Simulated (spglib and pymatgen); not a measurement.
An unreduced description of a crystal follows.

```yaml
crystal:
  lattice:
    - [-10.75025, -1.74193, 3.82492]
    - [-10.29320, 6.03547, 8.65145]
    - [-11.62107, 7.90203, 5.76944]
  atoms:
    - { symbol: B, position: [0.95751, 0.25224, 0.28586] }
    - { symbol: B, position: [0.20811, 0.47844, 0.28586] }
    - { symbol: B, position: [0.48771, 0.75224, 0.28586] }
    - { symbol: B, position: [0.34441, 0.21224, 0.28586] }
    - { symbol: B, position: [0.45881, 0.33024, 0.28586] }
    - { symbol: B, position: [0.84701, 0.20964, 0.28586] }
    - { symbol: B, position: [0.18081, 0.71224, 0.28586] }
    - { symbol: B, position: [0.02781, 0.01424, 0.28586] }
    - { symbol: B, position: [0.00001, 0.90764, 0.28586] }
    - { symbol: B, position: [0.44201, 0.56074, 0.28586] }
    - { symbol: B, position: [0.81971, 0.44344, 0.28586] }
    - { symbol: B, position: [0.89341, 0.51424, 0.28586] }
    - { symbol: B, position: [0.24311, 0.94344, 0.28586] }
    - { symbol: B, position: [0.78471, 0.97844, 0.28586] }
    - { symbol: B, position: [0.38621, 0.06074, 0.28586] }
    - { symbol: B, position: [0.64161, 0.86114, 0.28586] }
    - { symbol: B, position: [0.54011, 0.16964, 0.28586] }
    - { symbol: B, position: [0.19741, 0.09164, 0.28586] }
    - { symbol: B, position: [0.07031, 0.66964, 0.28586] }
    - { symbol: B, position: [0.13441, 0.40764, 0.28586] }
    - { symbol: B, position: [0.58581, 0.36114, 0.28586] }
    - { symbol: B, position: [0.68341, 0.70964, 0.28586] }
    - { symbol: B, position: [0.83041, 0.83024, 0.28586] }
    - { symbol: B, position: [0.56901, 0.59164, 0.28586] }
    - { symbol: Dy, position: [0.75191, 0.63704, 0.78586] }
    - { symbol: Dy, position: [0.70191, 0.90344, 0.78586] }
    - { symbol: Dy, position: [0.27591, 0.28484, 0.78586] }
    - { symbol: Dy, position: [0.32591, 0.01844, 0.78586] }
    - { symbol: Dy, position: [0.92371, 0.13704, 0.78586] }
    - { symbol: Dy, position: [0.58691, 0.51844, 0.78586] }
    - { symbol: Dy, position: [0.44091, 0.40344, 0.78586] }
    - { symbol: Dy, position: [0.10411, 0.78484, 0.78586] }
    - { symbol: Re, position: [0.33141, 0.82264, 0.78586] }
    - { symbol: Re, position: [0.69641, 0.09924, 0.78586] }
    - { symbol: Re, position: [0.97301, 0.32264, 0.78586] }
    - { symbol: Re, position: [0.05481, 0.59924, 0.78586] }
```

**Question.** Reduce this cell to its standard setting and name the space group.

**Answer.** Orthorhombic, point group mmm, Pearson symbol oP36; the primitive cell holds 36 atoms. Sites, in one of the equivalent choices of origin:

Space group Pbam (No. 55); a = 9.1647 Å, b = 11.5426 Å, c = 3.6815 Å, α = 90.00°, β = 90.00°, γ = 90.00°

| atom | site | symmetry | x | y | z |
|---|---|---|---|---|---|
| Dy | 4g | ..m | 0.3239 | 0.4141 | 0.0000 |
| Dy | 4g | ..m | 0.4425 | 0.1305 | 0.0000 |
| Re | 4g | ..m | 0.1383 | 0.1792 | 0.0000 |
| B | 4h | ..m | 0.0533 | 0.0672 | 0.5000 |
| B | 4h | ..m | 0.2487 | 0.0818 | 0.5000 |
| B | 4h | ..m | 0.2913 | 0.2349 | 0.5000 |
| B | 4h | ..m | 0.1307 | 0.3142 | 0.5000 |
| B | 4h | ..m | 0.4825 | 0.2883 | 0.5000 |
| B | 4h | ..m | 0.0998 | 0.4721 | 0.5000 |

The structure is the DFT-relaxed one (GGA, GGA+U or r2SCAN) of Materials Project entry mp-1204645. (spglib and pymatgen; tolerance 0.01 Å.)
